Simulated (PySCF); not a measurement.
Gas-phase reaction: 2 HCN + HCOOH + CH₄ ⇌ 2 NO + C₄H₈ (isobutene)

Energies from PySCF, thermal terms from the rigid-rotor harmonic-oscillator model, ideal gas at 1 bar. 'Table' is the NASA 1993 thermochemical table (part measured, part estimated). † marks an energy on the PBE0/def2-TZVP geometry and frequencies; other levels use their own. 6-31G* has spherical d functions here. Open shells (unrestricted): NO (multiplicity 2, electronic degeneracy 4); the rest are closed-shell singlets. Spin-orbit splitting is ignored; it lowers the true energy and changes the entropy of NO. B3LYP is the form with VWN-RPA correlation. The harmonic model lacks anharmonicity and excited electronic states, which grow with temperature; levels with a mode under 35 cm⁻¹ are left out. Internal rotation in HCOOH, C₄H₈ (isobutene) is treated as a harmonic vibration of one conformer, which makes the entropy rough.

| level | ΔH°(298 K), kJ | minus table | ΔG°(1400 K), kJ |
|---|---|---|---|
| table | 348.6 | - | 525.1 |
| B3LYP/6-31G* | 310.4 | -38.2 | 482.8 |
| B3LYP/def2-TZVP† | 347.9 | -0.7 | 519.6 |
| HF/6-31G* | 273.5 | -75.1 | 446.4 |
| PBE/def2-TZVP† | 318.6 | -30.0 | 490.4 |
| r2SCAN/def2-TZVP† | 318.0 | -30.6 | 489.7 |
| LDA/def2-TZVP† | 315.7 | -32.9 | 487.5 |
